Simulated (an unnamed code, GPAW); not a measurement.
# From spin parameters to the magnetic ion

A crystal has the composition Rb2MS2, where M is a 3d element. A calculation (PBE+U, spin-orbit coupling in second variation, the unnamed code) gives:

| Quantity | Value |
| --- | --- |
| S | 5/2 |
| g, averaged over the cell's ions | ⊥ 2.0033, ∥ 2.0028 |
| D, with anisotropic exchange | +0.041 cm⁻¹ (+1.23 GHz) |
| E | +32 MHz |
| moment in its sphere | 4.30 μB |

**Question.** Which ion is it, and why?

The crystal is Rb2MnS2, space group Ibam. The spin sits on Mn, with 4 S at 2.45 Å round it. With the usual charges of the other elements M must be +2. The high-spin ion of that charge with S = 5/2 in this row is Mn²⁺ high-spin d⁵. Low-spin ions are left aside. The shift from the free-electron value is small, as for a half-filled shell without orbital momentum.

Wall times in the study that this comes from, which may hold more runs than are used here (Rb2MnS2, 10 atoms), on shared hosts:

| program | run | level | k-mesh | cutoff | hardware | runs | wall time |
| --- | --- | --- | --- | --- | --- | --- | --- |
| unnamed code | SCF and magnetic anisotropy | PBE+U, spin-polarised | 4×4×4 | 420 eV | 4 threads of Arm Neoverse V2 | 4 | 71 to 88 s each |
| unnamed code | SCF and magnetic anisotropy | PBE, spin-polarised | 4×4×4 | 420 eV | 4 threads of Arm Neoverse V2 | 1 | 72 s |
| unnamed code | SCF and magnetic anisotropy | LDA, spin-polarised | 4×4×4 | 420 eV | 4 threads of Arm Neoverse V2 | 1 | 48 s |
| unnamed code | relaxation of atoms | PBE+U, spin-polarised | 3×3×3 | 420 eV | 4 threads of Arm Neoverse V2 | 1 | 10 s |

[Hosts, paths, dates, database ids (printed as entryN), source tags and the programs' standing remarks are cut or masked in the printed files.]
